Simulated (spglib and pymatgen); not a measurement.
# HfGeRh in Pnma

Space group Pnma (No. 62); a = 6.541 Å, b = 3.962 Å, c = 7.550 Å, α = β = γ = 90.00°

| atom | site | symmetry | x | y | z |
|---|---|---|---|---|---|
| Hf | 4c | .m. | 0.0242 | 0.2500 | 0.1918 |
| Ge | 4c | .m. | 0.2370 | 0.7500 | 0.3848 |
| Rh | 4c | .m. | 0.1463 | 0.2500 | 0.5678 |

Problem. Describe the stacking of atomic layers parallel to (010) and the surface mesh of an ideal cut.

Solution. Surface mesh 6.541 Å × 7.550 Å, angle 90.0°, area 49.38 Å². The stacking repeats (up to a lateral shift) every 3.962 Å. Layers (atoms within 0.1 Å grouped), per mesh:

| layer | height (Å) | atoms | gap to next (Å) |
|---|---|---|---|
| 1 | 0.00 | Ge2 Hf2 Rh2 | 1.98 |
| 2 | 1.98 | Ge2 Hf2 Rh2 | 1.98 |

Structure: Materials Project mp-1102945, relaxed with DFT. Worked out with spglib and pymatgen to 0.01 Å.
